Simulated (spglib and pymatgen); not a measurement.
Space group Cmmm (No. 65); a = 3.846 Å, b = 14.058 Å, c = 3.577 Å, α = β = γ = 90.00°

| atom | site | symmetry | x | y | z |
|---|---|---|---|---|---|
| Tm | 4j | m2m | 0.5000 | 0.1394 | 0.5000 |
| In | 2a | mmm | 0.0000 | 0.0000 | 0.0000 |
| Ni | 4i | m2m | 0.0000 | 0.1989 | 0.0000 |

Question: Expand the sites to the full conventional cell.

Answer: 10 atoms, in fractional coordinates:

```json
[
 {"atom": "Tm", "x": "0.0000", "y": "0.3606", "z": "0.5000"},
 {"atom": "Tm", "x": "0.0000", "y": "0.6394", "z": "0.5000"},
 {"atom": "Tm", "x": "0.5000", "y": "0.1394", "z": "0.5000"},
 {"atom": "Tm", "x": "0.5000", "y": "0.8606", "z": "0.5000"},
 {"atom": "In", "x": "0.0000", "y": "0.0000", "z": "0.0000"},
 {"atom": "In", "x": "0.5000", "y": "0.5000", "z": "0.0000"},
 {"atom": "Ni", "x": "0.0000", "y": "0.1989", "z": "0.0000"},
 {"atom": "Ni", "x": "0.0000", "y": "0.8011", "z": "0.0000"},
 {"atom": "Ni", "x": "0.5000", "y": "0.3011", "z": "0.0000"},
 {"atom": "Ni", "x": "0.5000", "y": "0.6989", "z": "0.0000"}
]
```

Structure: Materials Project mp-1068283, relaxed with DFT. (spglib and pymatgen; tolerance 0.01 Å.)
